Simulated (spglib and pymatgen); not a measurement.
```cif
data_As4Sn4
_chemical_formula_sum 'Sn4 As4'
_space_group_name_H-M_alt 'Fm-3m'
_space_group_IT_number 225
_space_group_name_Hall '-F 4 2 3'
_cell_length_a 5.75374
_cell_length_b 5.75374
_cell_length_c 5.75374
_cell_angle_alpha 90.000
_cell_angle_beta 90.000
_cell_angle_gamma 90.000
loop_
_atom_site_label
_atom_site_type_symbol
_atom_site_symmetry_multiplicity
_atom_site_Wyckoff_symbol
_atom_site_fract_x
_atom_site_fract_y
_atom_site_fract_z
_atom_site_occupancy
Sn1 Sn 4 b 0.50000 0.50000 0.50000 1
As1 As 4 a 0.00000 0.00000 0.00000 1
```

### Question
What layers does a cut along (111) meet, and what is the surface unit cell?

### Answer
Surface mesh 4.069 Å × 4.069 Å, angle 120.0°, area 14.34 Å². The stacking repeats (up to a lateral shift) every 3.322 Å. Layers (atoms within 0.1 Å grouped), per mesh:

| layer | height (Å) | atoms | gap to next (Å) |
|---|---|---|---|
| 1 | 0.00 | Sn | 1.66 |
| 2 | 1.66 | As | 1.66 |

Coordinates from mp-2182 of the Materials Project (computed, not measured). By spglib and pymatgen, symprec 0.01 Å.
